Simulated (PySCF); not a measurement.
Gas-phase reaction: 3 CH3SiHCl2 + 2 C3H3 (propargyl) ⇌ 2 SiHCl3 + H2CSiH2 + 4 C2H3 (vinyl)

Energies from PySCF (xtb for GFN2), thermal terms from the rigid-rotor harmonic-oscillator model, ideal gas at 1 bar. † marks an energy on the PBE0/def2-TZVP geometry and frequencies; other levels use their own. 6-31G* has spherical d functions here. Open shells (unrestricted): C3H3 (propargyl) (multiplicity 2), C2H3 (vinyl) (multiplicity 2); the rest are closed-shell singlets. GFN2 has no spin-polarisation term. B3LYP is the form with VWN-RPA correlation. H2CSiH2: computed as isolated molecules; such fragments, hydroxides, amides, oligomers or adducts are transient or little studied in the gas. The harmonic model lacks anharmonicity and excited electronic states, which grow with temperature; levels with a mode under 35 cm⁻¹ are left out. Internal rotation in CH3SiHCl2 is treated as a harmonic vibration of one conformer, which makes the entropy rough.

```csv
level,"ΔE electronic, kJ","ΔH°(298 K), kJ","ΔS°(298 K), J/K","ΔG°(1000 K), kJ"
B3LYP/6-31G*,897,863,310,562
B3LYP/def2-TZVP†,864,832,312,529
BLYP/def2-TZVP†,833,801,312,498
GFN2-xTB,966,921,302,625
PBE0/def2-QZVP†,903,871,312,568
r2SCAN/def2-TZVP†,887,855,312,552
ωB97X-V/def2-TZVP†,925,893,312,590
```
ΔH° is lowest at BLYP/def2-TZVP† and highest at GFN2-xTB. No reference value is set beside these.
